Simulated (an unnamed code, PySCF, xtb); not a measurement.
Reaction (SMILES): C1=CCC=C1 [cyclopenta-1,3-diene] + 5 C (CH4) → 2 C=C (C2H4) [ethene] + 3 CC (C2H6) [ethane]
Geometries: B3LYP-D3(BJ)/def2-TZVP minima from the unnamed code, one conformer each, not searched for the lowest. Frequencies are from the unnamed code or PySCF. Unstable Hartree-Fock reference: C1=CCC=C1.
Geometry of the first species:
```xyz
11

C     -0.9587     0.7443    -0.1965
C      0.3189     1.1575    -0.1459
C      1.2075    -0.0245     0.1102
C      0.2403    -1.1689     0.1970
C     -1.0077    -0.7043     0.0170
H     -1.8248     1.3680    -0.3667
H      0.6778     2.1685    -0.2663
H      1.7887     0.0918     1.0330
H      1.9409    -0.1676    -0.6925
H      0.5305    -2.1930     0.3766
H     -1.9147    -1.2920     0.0253
```

Property: bond separation energy (0 K, with B3LYP-D3(BJ) harmonic zero-point energies), in eV. Cores are frozen in the correlated levels unless marked. No spin-orbit coupling. No relativistic terms. CBS marks a two-point X^-3 extrapolation of the correlation energy; Hartree-Fock from the larger set. The bracket is a focal-point correction in the basis named.

```csv
level,program,bond separation energy (eV)
GFN1-xTB,xtb,1.26
PBE0/STO-3G,unnamed code,1.08
r2SCANh/def2-TZVPD,unnamed code,1.10
PBE-QIDH/def2-TZVPD,unnamed code,1.08
RI-MP2/cc-pVTZ,unnamed code,1.18
RI-MP2/cc-pVQZ,unnamed code,1.19
"RI-MP2/CBS(cc-pVTZ,cc-pVQZ)+[CCSD(T)-MP2]/cc-pVTZ",unnamed code,1.00
```
